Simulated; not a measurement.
## Na2AgIrF6: complex band structure

How good a tunnel barrier is Na2AgIrF6, and along which direction does it leak most?

Main program and level: unnamed code; PBE DFT, plane waves, PAW files, in the first sound run; inputs show where later runs differ.

## Step 1: The starting structure

The structure is cubic, space group Fm-3m (No. 225). The conventional cell has a = 8.732 Å, b = 8.732 Å, c = 8.732 Å, α = 90.00°, β = 90.00°, γ = 90.00°. Nearest to Na lie 12 F at 3.09 Å. Ag has 6 F at 2.33 Å nearest. Nearest to Ir lie 6 F at 2.03 Å. Nearest to F lie 1 Ir at 2.03 Å and 1 Ag at 2.33 Å. Farther neighbours and most contacts between anions are not listed.

## Step 2: Band edges

The energy window and the wavevectors of the next steps follow from the band edges, so these are searched first, off the mesh as well.

The input, input.yaml:

```yaml
crystal:
  lattice:
    - [0.0, 4.365984, 4.365984]
    - [4.365984, 0.0, 4.365984]
    - [4.365984, 4.365984, 0.0]
  atoms:
    - { symbol: Na, position: [0.25, 0.25, 0.25] }
    - { symbol: Na, position: [0.75, 0.75, 0.75] }
    - { symbol: Ag, position: [0.5, 0.5, 0.5] }
    - { symbol: Ir, position: [0.0, 0.0, 0.0] }
    - { symbol: F, position: [0.232721, 0.232721, 0.767279] }
    - { symbol: F, position: [0.232721, 0.767279, 0.767279] }
    - { symbol: F, position: [0.767279, 0.767279, 0.232721] }
    - { symbol: F, position: [0.232721, 0.767279, 0.232721] }
    - { symbol: F, position: [0.767279, 0.232721, 0.767279] }
    - { symbol: F, position: [0.767279, 0.232721, 0.232721] }
kpoints:
  mp_grid: { grid: [5, 5, 5] }
  band_path: { path: [VBM, CBM], npoints: 30 }
scf:
  occupations: { method: fixed }
hamiltonian:
  xc: pbe
output:
  eigenvalues: true
```

On the command line:

```bash
$ dft run input.yaml --threads 2 --pin off --max-ram 4096MiB --backend cpu --events-out ev --progress --plain --runs-dir out
```

Numbers of over 12 decimals in the logs are rounded to 6 here.

Output:

```text
Engine: dft, aarch64-unknown-linux-gnu
Pseudopotentials: kind: paw
Pseudopotential: Na, paw, valence charge 9, recommended cutoff 420 eV (normal), Na.paw
Pseudopotential: Ag, paw, valence charge 19, recommended cutoff 420 eV (normal), Ag.paw
Pseudopotential: Ir, paw, valence charge 17, recommended cutoff 420 eV (normal), Ir.paw
Pseudopotential: F, paw, valence charge 7, recommended cutoff 420 eV (normal), F.paw
Functional definition: PBE
  parameter kappa = 0.804
  parameter beta = 0.066725
  exchange = pbe_x(kappa = kappa, mu = beta*pi^2/3)
  correlation = pbe_c(beta = beta)
Crystal: 10 atoms, lattice volume = 166.447 Å³
Basis set: ecut = 420 eV, 3287 PW (Γ)
Bands: 58, of which v1, the nominal top of the filled ones, is band 48 counted from 1 (47 counted from 0)
Symmetry: 48 space group operations
Space group: Fm-3m (ITA 225), of the structure as read, at distance tolerance 5.5e-5 Å
k-points: 10 of 125
Non-local potential: Na, projectors of the file, l = 0: 3, l = 1: 2, l = 2: 1
Non-local potential: Ag, projectors of the file, l = 0: 3, l = 1: 2, l = 2: 2, l = 3: 1
Non-local potential: Ir, projectors of the file, l = 0: 3, l = 1: 2, l = 2: 2, l = 3: 1
Non-local potential: F, projectors of the file, l = 0: 2, l = 1: 2, l = 2: 1
PAW form: soft (Blöchl's): semilocal exchange-correlation on the pseudo side does not see the compensation charge
PAW one-centre angular grid: Na, 110 points (default); XC on 64 Gauss nodes
PAW one-centre angular grid: Ag, 590 points (default); XC on 64 Gauss nodes
PAW one-centre angular grid: Ir, 590 points (default); XC on 64 Gauss nodes
PAW one-centre angular grid: F, 110 points (default); XC on 64 Gauss nodes
Initial density: superposition of atomic densities (neutral atoms: chi_scale 0, normalization atom), corrected by the library's trained network
Initial wavefunctions: pseudopotential atomic-orbital guess
Functional: x = pbe(κ = 0.804, μ = 0.219515), c = pbe(β = 0.066725)
SCF iter   1: F=—  HF=-27349.231340 eV  |F-HF|=—  |Δ(HF+E_count)|=         —  Δρ=3.42e-3  dr2=8.80e-3  ethr=1.77e-3  ⟨swp⟩=4.6  Hψ=1814  notcnv=0  defer=63
preconditioner: auto → Resta (q_TF=auto, 2.489 Å⁻¹)  ε∞=3.6  [insulator: Δε(μ)=0.973 eV  Ē_g=15.680 eV  n_scr=50 (ndim 8)  ℏωp=25.1 eV  f_vac=0.294  ε∞_Penn≈3.6]
SCF iter   2: F=—  HF=-27349.233599 eV  |F-HF|=—  |Δ(HF+E_count)|=   2.26e-3  Δρ=1.61e-3  dr2=1.66e-3  ethr=9.17e-6  ⟨swp⟩=2.1  Hψ=1014  notcnv=0  defer=77
SCF iter   3: F=—  HF=-27349.234105 eV  |F-HF|=—  |Δ(HF+E_count)|=   5.06e-4  Δρ=7.94e-4  dr2=4.73e-4  ethr=1.73e-6  ⟨swp⟩=2.0  Hψ=817  notcnv=0  defer=77
SCF iter   4: F=—  HF=-27349.234303 eV  |F-HF|=—  |Δ(HF+E_count)|=   1.98e-4  Δρ=1.68e-4  dr2=4.62e-5  ethr=4.92e-7  ⟨swp⟩=2.0  Hψ=805  notcnv=0  defer=76
SCF iter   5: F=—  HF=-27349.234472 eV  |F-HF|=—  |Δ(HF+E_count)|=   1.69e-4  Δρ=6.94e-5  dr2=8.21e-6  ethr=4.81e-8  ⟨swp⟩=2.0  Hψ=996  notcnv=0  defer=44
SCF iter   6: F=—  HF=-27349.234476 eV  |F-HF|=—  |Δ(HF+E_count)|=   4.35e-6  Δρ=2.98e-5  dr2=1.19e-6  ethr=8.56e-9  ⟨swp⟩=2.0  Hψ=791  notcnv=0  defer=44
SCF iter   7: F=-27349.234476 eV  HF=-27349.234476 eV  |F-HF|=3.25e-8  |Δ(HF+E_count)|=   1.19e-8  Δρ=6.85e-6  dr2=9.86e-8  ethr=1.04e-10  ⟨swp⟩=8.5  Hψ=2196  notcnv=0
SCF 1 converged in 7 iterations: F = -27349.234476 eV  dr2 = 9.86e-8
  greatest PAW one-centre occupation: 1.000 electrons in one spin orbital (limit 2), on the Ir atom at site 3 (counted from 0), in its partial waves of l = 0
NSCF: frozen V_eff on 16 k-points
NSCF: frozen V_eff on 16 k-points
[...]
SCF converged after 7 iterations
Free energy (F): -27349.234476 eV
Harris-Foulkes:  -27349.234476 eV  (|F-HF|=3.25e-8)
Internal energy: -27349.234476 eV  (E = F + TS)
E sigma→0 (E₀):  -27349.234476 eV
Fermi energy:    5.199413 eV
--- Per-component energies (eV) ---
  E_band       = -1466.065159
  E_kinetic    = 2628.732185
  E_local      = -12309.386852  (includes V_loc(G=0)·N_el)
  E_nonlocal   = 830.091989
  E_hartree    = 4875.591391
  E_xc         = -1004.290529
  E_vxc        = -1241.298687  (∫ρ·V_xc dr)
  E_paw        = -14858.759470  (= ΣΔE_a)
  E_vpaw       = -1125.391907  (= ΣTr[D̂ρ^β])
  E_aug_tail   = 0.012707  (compensation charges beyond the density's cutoff)
  E_ewald      = -7511.225897
  E_smearing   = -0.000000  (= −TS)
  E_closure    = -0.000000  (closes the sum)
  Σ components = -27349.234476   (vs F -27349.234476, Δ=0.00e0)
--- Band table (eV; the first three rows and the last of 10) ---
  k-point 0: bands = [... 44 lower, 3.4655, 5.1806, 5.1806, 5.1806, 6.1715, 8.2039, 8.2039, 10.4858, ... 6 higher]
  k-point 1: bands = [... 44 lower, 3.6604, 5.1443, 5.1653, 5.1653, 6.5884, 8.0252, 8.0252, 10.2571, ... 6 higher]
  k-point 2: bands = [... 44 lower, 3.9723, 5.0763, 5.1385, 5.1385, 7.6325, 7.7317, 7.7317, 9.0003, ... 6 higher]
  k-point 9: bands = [... 44 lower, 3.8447, 5.1485, 5.1533, 5.1959, 6.9907, 7.8687, 8.6858, 9.6105, ... 6 higher]
```

Wall time 27 s (2 threads of Arm Neoverse N1, shared host); peak memory 0.47 GiB.

The column dr2 measures how far the density is from self-consistency, as an energy; F and HF (Harris–Foulkes) agree once it is small.

Numbers from this step:

```
free energy         : -27349.2345 eV
Fermi energy        : 5.199 eV
gap on the k-mesh   : 0.9721 eV
gap on path         : 0.9623 eV, by band count; negative where bands overlap
direct gap on path  : 0.9909 eV
edge places on path : 0, 0.7196 1/A along the path
```

Electronic bands along the path, in eV, zero at the Fermi level (highest filled level under fixed occupations); v1 is the highest filled band, c1 the lowest empty one:

```
  point     v4     v3     v2     v1    c1    c2    c3    c4
    VBM  -1.59  -0.02   0.01   0.01  1.38  3.01  3.74  4.39
halfway  -1.35  -0.04  -0.04  -0.02  1.62  2.52  3.01  5.24
    CBM  -1.73  -0.02  -0.02  -0.02  0.97  3.00  3.00  5.29
```

The searched edges give 0.962 eV, against 0.972 eV on the mesh.

## Step 3: Complex bands, plane (001)

This step: PBE DFT, plane waves, PAW files; complex bands by layer matching along the plane's normal.

The same crystal is laid in a cell whose first two vectors span the (001) plane (indices of the standard conventional cell, whose axes can be ordered otherwise than in the bulk input). At fixed energy and wavevector in the plane the solver finds all kz, real and complex. A few wavevectors are listed, (0, 0) and (-0.5, -0.5) in units of the plane's reciprocal vectors; the slowest state needn't be among them.

The input, input.yaml:

```yaml
crystal:
  lattice:
    - [6.1744337859, 0.0, 0.0]
    - [0.0, 6.1744337859, 0.0]
    - [3.087216893, 3.087216893, 4.365984]
  atoms:
    - { symbol: Na, position: [0.25, 0.75, 0.5] }
    - { symbol: Na, position: [0.75, 0.25, 0.5] }
    - { symbol: Ag, position: [0.5, 0.5, 0.0] }
    - { symbol: Ir, position: [0.0, 0.0, 0.0] }
    - { symbol: F, position: [0.767279, 0.767279, 0.465442] }
    - { symbol: F, position: [0.767279, 0.232721, 0.0] }
    - { symbol: F, position: [0.232721, 0.232721, 0.534558] }
    - { symbol: F, position: [0.232721, 0.232721, 0.0] }
    - { symbol: F, position: [0.767279, 0.767279, 0.0] }
    - { symbol: F, position: [0.232721, 0.767279, 0.0] }
kpoints:
  mp_grid: { grid: [5, 5, 5] }
scf:
  occupations: { method: fixed }
hamiltonian:
  xc: pbe
output:
  eigenvalues: true
  transmission:
    leads: [[0, 0]]
    kpoints: [[0.0, 0.0], [-0.5, -0.5]]
    e_range: [-1.0, 1.96]
    de: 0.05
```

Output:

```text
[...]
Crystal: 10 atoms, lattice volume = 166.447 Å³
Basis set: ecut = 420 eV, 3287 PW (Γ)
Bands: 58, of which v1, the nominal top of the filled ones, is band 48 counted from 1 (47 counted from 0)
Symmetry: 48 space group operations
[...]
k-points: 10 of 125
[...]
SCF iter   1: F=—  HF=-27349.231356 eV  |F-HF|=—  |Δ(HF+E_count)|=         —  Δρ=3.42e-3  dr2=8.80e-3  ethr=1.77e-3  ⟨swp⟩=4.5  Hψ=1812  notcnv=0  defer=63
[...]
SCF iter   7: F=-27349.234469 eV  HF=-27349.234469 eV  |F-HF|=3.25e-8  |Δ(HF+E_count)|=   9.78e-9  Δρ=6.86e-6  dr2=9.89e-8  ethr=1.04e-10  ⟨swp⟩=8.6  Hψ=2192  notcnv=0
SCF 1 converged in 7 iterations: F = -27349.234469 eV  dr2 = 9.89e-8
[...]
transmission: 7 of 14 steps passed
transmission: 14 of 14 steps passed
SCF converged after 7 iterations
Free energy (F): -27349.234469 eV
[...]
Internal energy: -27349.234469 eV  (E = F + TS)
E sigma→0 (E₀):  -27349.234469 eV
Fermi energy:    5.199418 eV
[...]
--- Band table (eV; the first three rows and the last of 10) ---
  k-point 0: bands = [... 44 lower, 3.4655, 5.1806, 5.1806, 5.1806, 6.1715, 8.2039, 8.2039, 10.4858, ... 6 higher]
  k-point 1: bands = [... 44 lower, 3.7957, 5.1563, 5.1563, 5.1807, 6.6724, 7.7821, 8.2072, 10.4510, ... 6 higher]
  k-point 2: bands = [... 44 lower, 3.7083, 5.1807, 5.1936, 5.1936, 6.6552, 8.2122, 8.4371, 10.0811, ... 6 higher]
  k-point 9: bands = [... 44 lower, 3.8447, 5.1485, 5.1533, 5.1959, 6.9907, 7.8687, 8.6858, 9.6105, ... 6 higher]
--- Transmission ---
  basis      : 341 plane waves across, 7 finite elements along
  points     : 2, as listed
  energies   : 60 from -1.000000 to 1.950000 eV about the Fermi level, 0.050000 eV apart; the leads are filled to 0.486054 eV, and channels, transmission and decay are at 0.500000 eV
  crystal 0  : F6Ag1Ir1Na2, at the sites [0, 0], period 4.3660 Å: whole cells are its period
    offset         : up to 0.0000 Å between an atom of the period and one for which it stands
    channels       : 0.000000e0 a spin
    conductance    : none, the energies end too early or step too widely for 300 K: set another output.transmission.e_range or a lower de, or, where they end at an eighth of basis.ecutwfc, a higher one
    slowest decay  : 0.2538 /Å at (0.0000, 0.0000)
```

The job ended after 5.8 min (2 threads; peak memory 1.1 GiB).

This step gave:

* level to which the leads are filled: 0.4861 eV from the Fermi level
* decay constant at the filling level, zone centre: 0.2538 Å⁻¹
* decay constant at the filling level, slowest listed point: 0.2538 Å⁻¹

K parallel (0, 0); values up to 1.5 1/Å, a degenerate pair printed once or twice; energies at which all values exceed this have no row. Im kz of the slowest decaying states against energy, zero at the highest filled level on the SCF mesh:

```
energy (eV)  decay 1 (Å⁻¹)  decay 2 (Å⁻¹)  decay 3 (Å⁻¹)  decay 4 (Å⁻¹)
      -1.00          0.229          0.471          0.553          0.922
      -0.85          0.266          0.464          0.530          0.933
      -0.70          0.295          0.452          0.505          0.942
      -0.55          0.321          0.433          0.478          0.949
      -0.40          0.342          0.403          0.450          0.955
      -0.25          0.353          0.361          0.420          0.959
      -0.10          0.233          0.377          0.390          0.963
       0.00          0.165          0.369          0.386          0.872
       0.05          0.200          0.271          0.358          0.390
       0.20          0.326          0.354          0.389          0.401
       0.35          0.292          0.409          0.423          0.448
       0.50          0.254          0.414          0.470          0.489
       0.60          0.226          0.417          0.495          0.510
       0.75          0.175          0.418          0.525          0.537
       0.90          0.100          0.415          0.551          0.560
       1.05          0.316          0.501          0.572          0.580
       1.20          0.215          0.572          0.591          0.597
       1.35         0.0798          0.608          0.612          0.623
       1.50          0.622          0.626          0.667          0.946
       1.65         0.0213          0.635          0.638          0.708
       1.80         0.0893          0.647          0.650          0.749
       1.95          0.107          0.657          0.660          0.792
```

K parallel (-0.5, -0.5); values up to 1.5 1/Å, a degenerate pair printed once or twice; energies at which all values exceed this have no row. Table of Im kz of the slowest decaying states by energy, zero at the highest filled level on the SCF mesh:

```
energy (eV)  decay 1 (Å⁻¹)  decay 2 (Å⁻¹)  decay 3 (Å⁻¹)  decay 4 (Å⁻¹)
      -1.00          0.249          0.469          0.861          0.874
      -0.85          0.286          0.462          0.846          0.883
      -0.70          0.317          0.449          0.831          0.889
      -0.55          0.347          0.430          0.814          0.893
      -0.40          0.377          0.401          0.793          0.896
      -0.25          0.350          0.409          0.767          0.897
      -0.10          0.230          0.448          0.732          0.896
       0.00          0.164          0.481          0.701          0.895
       0.05          0.198          0.269          0.500          0.682
       0.20          0.351          0.387          0.574          0.607
       0.35          0.419          0.447          0.518          0.660
       0.50          0.444          0.465          0.489          0.728
       0.60          0.404          0.489          0.511          0.763
       0.75          0.351          0.518          0.539          0.806
       0.90          0.300          0.542          0.562          0.841
       1.05          0.247          0.562          0.583          0.852
       1.20          0.181          0.579          0.602          0.842
       1.35         0.0695          0.592          0.618          0.830
       1.50          0.602          0.634          0.819          0.977
       1.65          0.610          0.648          0.807           1.04
       1.80         0.0495          0.614          0.662          0.795
       1.95          0.104          0.613          0.675          0.785
```

At +0.50 eV, the grid energy nearest the filling level (the middle of the gap on the SCF mesh), the slowest state at the listed wavevectors decays with κ = 0.254 Å⁻¹, its amplitude falling by e over 3.9 Å. Through 1 nm of this crystal that state's transmission falls by exp(−2 × 0.254 Å⁻¹ × 10 Å) = 0.0062.

## Step 4: Decay over the two-dimensional zone

The listed points could miss the slowest state, so one energy near mid-gap is solved on a mesh of 12×12.

Changes to input.yaml since step 3:

```diff
@@ -24,6 +24,2 @@
   eigenvalues: true
-  transmission:
-    leads: [[0, 0]]
-    kpoints: [[0.0, 0.0], [-0.5, -0.5]]
-    e_range: [-1.0, 1.96]
-    de: 0.05
+  transmission: { leads: [[0, 0]], kmesh: [12, 12], e_range: [0.48, 0.49], de: 0.05 }
```

Output:

```text
[...]
Crystal: 10 atoms, lattice volume = 166.447 Å³
Basis set: ecut = 420 eV, 3287 PW (Γ)
Bands: 58, of which v1, the nominal top of the filled ones, is band 48 counted from 1 (47 counted from 0)
Symmetry: 48 space group operations
[...]
k-points: 10 of 125
[...]
SCF iter   1: F=—  HF=-27349.231356 eV  |F-HF|=—  |Δ(HF+E_count)|=         —  Δρ=3.42e-3  dr2=8.80e-3  ethr=1.77e-3  ⟨swp⟩=4.5  Hψ=1812  notcnv=0  defer=63
[...]
SCF iter   7: F=-27349.234469 eV  HF=-27349.234469 eV  |F-HF|=3.25e-8  |Δ(HF+E_count)|=   9.78e-9  Δρ=6.86e-6  dr2=9.89e-8  ethr=1.04e-10  ⟨swp⟩=8.6  Hψ=2192  notcnv=0
SCF 1 converged in 7 iterations: F = -27349.234469 eV  dr2 = 9.89e-8
[...]
transmission: 21 of 196 steps passed
transmission: 42 of 196 steps passed
[...]
transmission: 196 of 196 steps passed
SCF converged after 7 iterations
Free energy (F): -27349.234469 eV
[...]
Internal energy: -27349.234469 eV  (E = F + TS)
E sigma→0 (E₀):  -27349.234469 eV
Fermi energy:    5.199418 eV
[...]
--- Band table (eV; the first three rows and the last of 10) ---
  k-point 0: bands = [... 44 lower, 3.4655, 5.1806, 5.1806, 5.1806, 6.1715, 8.2039, 8.2039, 10.4858, ... 6 higher]
  k-point 1: bands = [... 44 lower, 3.7957, 5.1563, 5.1563, 5.1807, 6.6724, 7.7821, 8.2072, 10.4510, ... 6 higher]
  k-point 2: bands = [... 44 lower, 3.7083, 5.1807, 5.1936, 5.1936, 6.6552, 8.2122, 8.4371, 10.0811, ... 6 higher]
  k-point 9: bands = [... 44 lower, 3.8447, 5.1485, 5.1533, 5.1959, 6.9907, 7.8687, 8.6858, 9.6105, ... 6 higher]
--- Transmission ---
  basis      : 341 plane waves across, 7 finite elements along
  points     : 28, standing for a mesh of 12 x 12
  energies   : 1 from 0.480000 to 0.480000 eV about the Fermi level; the leads are filled to 0.486054 eV, and channels, transmission and decay are at 0.480000 eV
[...]
channels       : 0.000000e0 a spin
    conductance    : none, crystal 0 has no channel at the energies, or these end too early or step too widely for 300 K: set another output.transmission.e_range or a lower de, or, where they end at an eighth of basis.ecutwfc, a higher one
    slowest decay  : 0.2591 /Å at (0.0000, 0.0000)
```

Wall time 5.5 min (2 threads); peak memory 1.2 GiB.

This step gave:

```
least decay constant on the mesh : 0.2591 Å⁻¹
```

Slowest decay constant (1/Å; 0 where a channel is open) over k1 and k2. At 0.4800 eV from the Fermi level.

Ten even steps from '0' (0.259) to '9' (0.460):
```
999976667999
999976667999
999865556899
777643234677
666531013566
566520002566
666531013566
777643234677
999865556899
999976667999
999976667999
999976567999
```
Columns: k1 (b1) from -0.5 to 0.417; rows upwards: k2 (b2) from -0.5 to 0.417.

The least value on the mesh is 0.259 Å⁻¹ at +0.48 eV. At that energy the listed points give about 0.259 Å⁻¹ by interpolation, so the mesh holds no clearly slower state.

(Continued in part 2 of 3.)

[Logs are printed without paths, hosts, clocks, repeated set-up lines and the standing remarks that a program may print on its own settings, such as how far it seeks lower states.]

[Hosts, paths, dates, database ids (printed as entryN), source tags and the programs' standing remarks are cut or masked in the printed files.]
